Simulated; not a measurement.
Scan of H₃Si, doublet: umbrella (inversion) coordinate, bond length relaxed. Scanned: angle between the Si-H bonds and the threefold axis (90 = planar). Other coordinates (Si-H bond length) were minimised at PBE0/def2-TZVP.

Levels of theory: CASSCF(7,7)/cc-pVDZ; UKS-PBE/cc-pVDZ = unnamed code with unrestricted PBE/cc-pVDZ; FCI/cc-pVDZ = full CI/cc-pVDZ, frozen core.

Energies relative to the lowest point of each profile, in kJ/mol:

```json
[
 {"a / °": "93", "CASSCF(7,7)/cc-pVDZ": "25.0", "UKS-PBE/cc-pVDZ": "16.3"},
 {"a / °": "95.56", "CASSCF(7,7)/cc-pVDZ": "20.6", "UKS-PBE/cc-pVDZ": "13.7"},
 {"a / °": "99.07", "CASSCF(7,7)/cc-pVDZ": "12.7", "UKS-PBE/cc-pVDZ": "8.6"},
 {"a / °": "101.71", "CASSCF(7,7)/cc-pVDZ": "6.9", "UKS-PBE/cc-pVDZ": "4.7"},
 {"a / °": "104.35", "CASSCF(7,7)/cc-pVDZ": "2.5", "UKS-PBE/cc-pVDZ": "1.6"},
 {"a / °": "107.63", "CASSCF(7,7)/cc-pVDZ": "0.0", "UKS-PBE/cc-pVDZ": "0.0"},
 {"a / °": "110.37", "CASSCF(7,7)/cc-pVDZ": "1.3", "UKS-PBE/cc-pVDZ": "1.3"},
 {"a / °": "114.73", "CASSCF(7,7)/cc-pVDZ": "10.6", "UKS-PBE/cc-pVDZ": "9.9"},
 {"a / °": "116.29", "CASSCF(7,7)/cc-pVDZ": "16.4", "UKS-PBE/cc-pVDZ": "15.1"},
 {"a / °": "122.39", "CASSCF(7,7)/cc-pVDZ": "52.0", "UKS-PBE/cc-pVDZ": "47.6"},
 {"a / °": "129.75", "CASSCF(7,7)/cc-pVDZ": "125.0", "UKS-PBE/cc-pVDZ": "115.3"},
 {"a / °": "132", "CASSCF(7,7)/cc-pVDZ": "154.4", "UKS-PBE/cc-pVDZ": "142.7"}
]
```

Problem. Predict the corresponding FCI/cc-pVDZ column.

Solution. 93: 21.6; 95.56: 17.9; 99.07: 11.1; 101.71: 6.0; 104.35: 2.1; 107.63: 0.0; 110.37: 1.5; 114.73: 11.2; 116.29: 17.0; 122.39: 53.5; 129.75: 128.1; 132: 157.9 (kJ/mol).

The scan ran from 90.0 to 132.0; beyond the range shown the relaxed coordinates jump or full CI changes its symmetry label.
